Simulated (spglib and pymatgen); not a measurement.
Simulated powder pattern, Fe Kα, λ = 1.93735 Å (kinematic, ideal powder, no thermal factors, no anomalous dispersion; the 14 strongest lines at most, above 1 %, up to 2θ = 90°):

```json
[
 {"2θ (°)": "26.61", "I/Imax (%)": "17"},
 {"2θ (°)": "29.91", "I/Imax (%)": "100"},
 {"2θ (°)": "37.88", "I/Imax (%)": "92"},
 {"2θ (°)": "43.28", "I/Imax (%)": "41"},
 {"2θ (°)": "44.51", "I/Imax (%)": "19"},
 {"2θ (°)": "45.17", "I/Imax (%)": "19"},
 {"2θ (°)": "48.77", "I/Imax (%)": "16"},
 {"2θ (°)": "51.27", "I/Imax (%)": "19"},
 {"2θ (°)": "51.86", "I/Imax (%)": "21"},
 {"2θ (°)": "68.71", "I/Imax (%)": "35"},
 {"2θ (°)": "69.20", "I/Imax (%)": "32"},
 {"2θ (°)": "70.29", "I/Imax (%)": "34"},
 {"2θ (°)": "70.76", "I/Imax (%)": "21"},
 {"2θ (°)": "81.42", "I/Imax (%)": "17"}
]
```

Question: Pick the candidate that matches the pattern.
A. Ti2VHO6, P2₁/c (No. 14), a = 8.6542 Å, b = 4.6312 Å, c = 10.1026 Å, α = γ = 90.00°, β = 92.88°
B. Ti2V(PO4)3, R-3c, hexagonal axes (No. 167), a = b = 8.7020 Å, c = 20.8818 Å, α = β = 90.00°, γ = 120.00°
C. VAgH2O4, Pnma (No. 62), a = 7.2447 Å, b = 3.7024 Å, c = 15.8602 Å, α = β = γ = 90.00°
D. Li3VH16O12, P1 (No. 1), a = 5.9825 Å, b = 6.5166 Å, c = 7.3377 Å, α = 89.51°, β = 89.36°, γ = 89.21°

Answer: A, Ti2VHO6, P2₁/c (No. 14), a = 8.6542 Å, b = 4.6312 Å, c = 10.1026 Å, α = γ = 90.00°, β = 92.88°

Other candidates: Ti2V(PO4)3, DFT-relaxed, Materials Project mp-771649; VAgH2O4, DFT-relaxed, Materials Project mp-24576; Li3VH16O12, DFT-relaxed, Materials Project mp-1201415.

The structure is the DFT-relaxed one (GGA, GGA+U or r2SCAN) of Materials Project entry mp-1195787. Analysis: spglib and pymatgen, 0.01 Å.
